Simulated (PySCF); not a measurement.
Gas-phase reaction: 3 H₂S₂ = S₆ + 6 H

Computed with PySCF and rigid-rotor harmonic-oscillator thermochemistry at 1 bar. † marks an energy on the PBE0/def2-TZVP geometry and frequencies; other levels use their own. 6-31G* has spherical d functions here. Open shells (unrestricted): H (multiplicity 2); the rest are closed-shell singlets. B3LYP is the form with VWN-RPA correlation. No R ln 2 is added for the mirror-image form of H₂S₂. The harmonic model lacks anharmonicity and excited electronic states, which grow with temperature; levels with a mode under 35 cm⁻¹ are left out. Internal rotation in H₂S₂ is treated as a harmonic vibration of one conformer, which makes the entropy rough.

ΔH° and ΔS° at 298 K: B3LYP/def2-TZVP† 1392 kJ, 287 J/K; BLYP/def2-TZVP† 1351 kJ, 287 J/K; HF/6-31G* 1170 kJ, 282 J/K; HF/def2-TZVP† 1170 kJ, 287 J/K.

**Question.** With the heat capacities included, give log10 K (1 bar) at 800, 1000, 1800, 2000, 2500 K from B3LYP/def2-TZVP†, BLYP/def2-TZVP†, HF/6-31G*, HF/def2-TZVP†.

**Answer.** 
```
T (K)  B3LYP/def2-TZVP†  BLYP/def2-TZVP†  HF/6-31G*  HF/def2-TZVP†
-----  ----------------  ---------------  ---------  -------------
800               -74.4            -71.7      -60.1          -59.9
1000              -55.6            -53.5      -44.2          -44.0
1800              -21.9            -20.7      -15.6          -15.5
2000              -17.6            -16.6      -12.0          -11.9
2500               -9.9             -9.1       -5.4           -5.3
```
